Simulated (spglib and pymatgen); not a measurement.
## Cs2RbGdCl6 structure problem

Space group Fm-3m (No. 225); a = b = c = 11.6257 Å, α = β = γ = 90.00°

```tsv
atom	site	symmetry	x	y	z
Cs	8c	-43m	0.2500	0.2500	0.2500
Rb	4b	m-3m	0.5000	0.5000	0.5000
Gd	4a	m-3m	0.0000	0.0000	0.0000
Cl	24e	4m.m	0.0000	0.0000	0.2298
```

Task: Which lines does a powder of this crystal give with Cu Kα radiation (λ = 1.54184 Å)?

Result: Simulated powder pattern, Cu Kα, λ = 1.54184 Å (kinematic, ideal powder, no thermal factors, no anomalous dispersion; the 30 strongest lines at most, above 1 %, up to 2θ = 90°):

```tsv
2θ (°)	d (Å)	I/Imax (%)	hkl
13.19	6.712	10	(111)
15.24	5.813	2.3	(200)
21.62	4.110	100	(220)
25.41	3.505	2.4	(311)
26.56	3.356	12	(222)
30.76	2.906	57	(400)
37.91	2.373	47	(422)
40.31	2.237	3.5	(511)+(333)
44.06	2.055	39	(440)
46.20	1.965	2.5	(531)
49.59	1.838	24	(620)
52.19	1.753	3.7	(622)
54.70	1.678	13	(444)
56.53	1.628	2.0	(551)+(711)
59.50	1.554	27	(642)
64.08	1.453	5.9	(800)
68.48	1.370	12	(822)+(660)
70.63	1.334	1.2	(662)
72.76	1.300	16	(840)
76.93	1.239	6.9	(664)
81.04	1.187	12	(844)
85.10	1.140	15	(862)+(10 2 0)
86.62	1.124	1.6	(951)+(773)
```

Coordinates from mp-1112516 of the Materials Project (computed, not measured). By spglib and pymatgen, symprec 0.01 Å.
